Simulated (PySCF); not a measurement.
Gas-phase reaction: B2H6 + 2 Cl2 → 2 BHCl2 + 4 H

Energies from PySCF, thermal terms from the rigid-rotor harmonic-oscillator model, ideal gas at 1 bar. † marks an energy on the PBE0/def2-TZVP geometry and frequencies; other levels use their own. CCSD(T) freezes the core. Open shells (unrestricted): H (multiplicity 2); the rest are closed-shell singlets. CCSD(T) isn't extrapolated to the basis-set limit.

BLYP/def2-TZVP† gives ΔH°(298 K) = 348 kJ.

Q: What do PBE0/def2-TZVP, CCSD(T)/def2-SVP†, HF/def2-TZVP† give?

A: PBE0/def2-TZVP: 308 kJ; CCSD(T)/def2-SVP†: 200 kJ; HF/def2-TZVP†: 59 kJ. For scale, ΔH°(298 K) is 348 kJ at this level, 323 kJ at ωB97M-V/def2-TZVP†, and runs from -2 to 674 kJ over the 20 levels computed.
